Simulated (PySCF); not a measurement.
Gas-phase reaction: Ti(OH)4 + O2 = TiO2 + 2 H2O2

Computed with PySCF (xtb for GFN2) and rigid-rotor harmonic-oscillator thermochemistry at 1 bar. S°(298 K) at PBE0/def2-TZVP differs from the NASA 1993 table for H2O2 (-8 J/mol/K); whether the harmonic model or the table's entry is off was not settled. † marks an energy on the PBE0/def2-TZVP geometry and frequencies; other levels use their own. 6-31G* has spherical d functions here. Open shells (unrestricted): O2 (multiplicity 3); the rest are closed-shell singlets. GFN2 has no spin-polarisation term. B3LYP is the form with VWN-RPA correlation. No R ln 2 is added for the mirror-image form of H2O2. Ti(OH)4: computed as isolated molecules; such fragments, hydroxides, amides, oligomers or adducts are transient or little studied in the gas. The harmonic model lacks anharmonicity and excited electronic states, which grow with temperature; levels with a mode under 35 cm⁻¹ are left out. Internal rotation in H2O2 is treated as a harmonic vibration of one conformer, which makes the entropy rough. Warning, point group unlike the PBE0 one: H2O2 (GFN2-xTB).

| level | ΔE electronic, kJ | ΔH°(298 K), kJ | ΔS°(298 K), J/K | ΔG°(2500 K), kJ |
|---|---|---|---|---|
| B3LYP/6-31G* | 727 | 735 | 147 | 467 |
| B3LYP/def2-TZVP† | 723 | 731 | 140 | 484 |
| BLYP/def2-TZVP† | 679 | 688 | 140 | 441 |
| GFN2-xTB | 537 | 547 | 120 | 353 |
| HF/6-31G* | 913 | 926 | 132 | 707 |
| PBE0/def2-SVP† | 748 | 757 | 140 | 510 |
| PBE0/def2-TZVP | 732 | 740 | 140 | 493 |
| r2SCAN/def2-TZVP† | 746 | 754 | 140 | 507 |
ΔH° is lowest at GFN2-xTB and highest at HF/6-31G*. No reference value is set beside these.
